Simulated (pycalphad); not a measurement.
All values are pycalphad results on the COST 507 light-alloy database (1999) (1 atm), not direct measurements. The data set is of 1999 and partly superseded. Amounts are mole fractions of atoms.

Problem. Give the equilibrium state of Al-4.18Zn-0.68Sn (at.%) at 87 °C.

Solution. FCC_A1, fraction 0.966, with 1.5 Zn, <0.01 Sn at.%; HCP_ZN, fraction 0.027, with 99.91 Zn, <0.01 Sn at.%; BCT_A5, fraction 0.007, with 0.28 Zn, 99.63 Sn at.%.

Problem. Give the equilibrium state of Al-4.18Zn-0.68Sn (at.%) at 247 °C.

Solution. 
```
T = 520.00 K, P = 101325 Pa, N = 1 mol of atoms
G = -17048 J/mol, H = 6359 J/mol, S = 45.01 J/(mol K)  (SER reference)
chemical potentials (J/mol): Al -16580, Zn -25727, Sn -29282
phase             fraction      x(Al)      x(Zn)      x(Sn)
FCC_A1              0.9922     0.9587     0.0412   5.55e-05
LIQUID              0.0078     0.0228     0.1137     0.8635
```

FCC_A1 is fcc; HCP_ZN is hcp (Zn); BCT_A5 is bct (Sn).
